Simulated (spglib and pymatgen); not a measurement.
**Cs6Fe2O5: a form to analyse**

This cell was written in a non-standard basis with a shifted origin.

```yaml
crystal:
  lattice:
    - [0.00000, 12.53910, 0.00000]
    - [8.23180, 0.00000, -7.44019]
    - [4.45192, 6.26955, -7.44019]
  atoms:
    - { symbol: Cs, position: [0.81040, 0.34438, 0.12447] }
    - { symbol: Cs, position: [0.38400, 0.34438, 0.12447] }
    - { symbol: Cs, position: [0.85550, 0.84438, 0.12447] }
    - { symbol: Cs, position: [0.33890, 0.84438, 0.12447] }
    - { symbol: Cs, position: [0.14150, 0.24458, 0.03587] }
    - { symbol: Cs, position: [0.05290, 0.44418, 0.21307] }
    - { symbol: Fe, position: [0.71540, 0.26608, 0.88807] }
    - { symbol: Fe, position: [0.47900, 0.42268, 0.36087] }
    - { symbol: O, position: [0.39285, 0.97218, 0.27167] }
    - { symbol: O, position: [0.80155, 0.71658, 0.97727] }
    - { symbol: O, position: [0.65435, 0.97218, 0.27167] }
    - { symbol: O, position: [0.54005, 0.71658, 0.97727] }
    - { symbol: O, position: [0.09720, 0.84438, 0.12447] }
```

**Question.** Reduce this cell to its standard setting and name the space group.

**Answer.** Monoclinic, point group 2/m, Pearson symbol mS26; the primitive cell holds 13 atoms. Sites, in one of the equivalent choices of origin:

Space group C2/m (No. 12); a = 7.560 Å, b = 12.539 Å, c = 7.470 Å, α = 90.00°, β = 95.16°, γ = 90.00°

```
atom  site  symmetry       x       y       z
----  ----  --------  ------  ------  ------
Cs      4i         m  0.3559  0.0000  0.1884
Cs      4h         2  0.5000  0.2583  0.5000
Cs      4g         2  0.0000  0.2132  0.0000
Fe      4i         m  0.1965  0.0000  0.6853
O       2c       2/m  0.5000  0.5000  0.5000
O       8j         1  0.2014  0.3693  0.2250
```

Coordinates from mp-505147 of the Materials Project (computed, not measured). (spglib and pymatgen; tolerance 0.01 Å.)
